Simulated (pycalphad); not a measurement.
CALPHAD calculation (pycalphad, COST 507 light-alloy database (1999)), 1 atm. The database dates from 1999; later assessments differ in places, in temperatures and in the compounds included. Kinetics are ignored, which matters at the lower temperatures.

Q: How does the equilibrium phase assembly of Al-2.38Li-4.43Cu (at.%) change on cooling from 827 °C to 127 °C?

A: 
| T (°C) | phases above | phases below |
|---|---|---|
| 633.8 | LIQUID | FCC_A1 + LIQUID |
| 535.4 | FCC_A1 + LIQUID | ALCU_THETA + FCC_A1 + LIQUID |
| 534.6 | ALCU_THETA + FCC_A1 + LIQUID | ALCU_THETA + FCC_A1 |
| 528.6 | ALCU_THETA + FCC_A1 | ALCULI_TB + ALCU_THETA + FCC_A1 |
| 477.5 | ALCULI_TB + ALCU_THETA + FCC_A1 | ALCULI_TB + FCC_A1 |
| 329.7 | ALCULI_TB + FCC_A1 | ALCULI_T1 + ALCULI_TB + FCC_A1 |
Changes were sought between steps of 20 K, so a narrower field can be missed.

Database names, with the compositions (at.%) that they take in these runs: ALCU_THETA: Al 68 Cu 32; ALCULI_TB: Al 60 Cu 32 Li 8; ALCULI_T1: Al 50 Li 25 Cu 25. FCC_A1 is fcc.
